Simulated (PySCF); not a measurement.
Gas-phase reaction: 3 ZrOCl2 + 6 Cl ⇌ 3 ZrCl4 + O3

Computed with PySCF and rigid-rotor harmonic-oscillator thermochemistry at 1 bar. † marks an energy on the PBE0/def2-TZVP geometry and frequencies; other levels use their own. CCSD(T) freezes the core. Open shells (unrestricted): Cl (multiplicity 2); the rest are closed-shell singlets. Spin-orbit splitting is ignored; it lowers the true energy and changes the entropy of Cl. Zr: scalar-relativistic def2 core potential, no spin-orbit coupling. ZrOCl2: computed as isolated molecules; such fragments, hydroxides, amides, oligomers or adducts are transient or little studied in the gas. CCSD(T) isn't extrapolated to the basis-set limit. Strong static correlation: O3. Warning, large T1 diagnostic: O3 (CCSD(T)/def2-TZVPP†).

| level | ΔH°(298 K), kJ |
|---|---|
| BLYP/def2-TZVP† | -1310 |
| CCSD(T)/def2-TZVPP† | -1288 |
| HF/def2-TZVP† | [?] |
| PBE/def2-TZVP† | [?] |
| PBE0/def2-SVP† | [?] |
| PBE0/def2-TZVP | -1369 |

Some entries are withheld; supply them.


- HF/def2-TZVP†, ΔH°(298 K), kJ: -823
- PBE/def2-TZVP†, ΔH°(298 K), kJ: -1448
- PBE0/def2-SVP†, ΔH°(298 K), kJ: -1392
